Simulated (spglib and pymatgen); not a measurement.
## Rb2NaPdF6 in I4/mmm

Space group I4/mmm (No. 139); a = b = 6.099 Å, c = 9.001 Å, α = β = γ = 90.00°

```tsv
atom	site	symmetry	x	y	z
Rb	4d	-4m2	0.0000	0.5000	0.2500
Na	2b	4/mmm	0.0000	0.0000	0.5000
Pd	2a	4/mmm	0.0000	0.0000	0.0000
F	8h	m.2m	0.2315	0.2315	0.0000
F	4e	4mm	0.0000	0.0000	0.2461
```

In the conventional cell, repeated periodically, the F atom at (0.0000, 0.0000, 0.2461) of the first cell is replaced by Sc; no atom relaxes.

### Question
What space group results, and how do the sites split?

### Answer
Tetragonal, point group 4mm (order 8, from 16), Pearson symbol tP20. Sites in one of the equivalent settings:

Space group P4mm (No. 99); a = 6.099 Å, b = 6.099 Å, c = 9.001 Å, α = 90.00°, β = 90.00°, γ = 90.00°

```tsv
atom	site	symmetry	x	y	z
Rb	2c	2mm.	0.0000	0.5000	0.2500
Na	1b	4mm	0.5000	0.5000	0.0000
Pd	1a	4mm	0.0000	0.0000	0.0000
F	4d	..m	0.2315	0.2315	0.0000
Sc	1a	4mm	0.0000	0.0000	0.2461
F	1b	4mm	0.5000	0.5000	0.2539
Rb	2c	2mm.	0.0000	0.5000	0.7500
Na	1a	4mm	0.0000	0.0000	0.5000
Pd	1b	4mm	0.5000	0.5000	0.5000
F	4d	..m	0.2685	0.2685	0.5000
F	1b	4mm	0.5000	0.5000	0.7461
F	1a	4mm	0.0000	0.0000	0.7539
```

Coordinates from mp-1205865 of the Materials Project (computed, not measured). By spglib and pymatgen, symprec 0.01 Å.
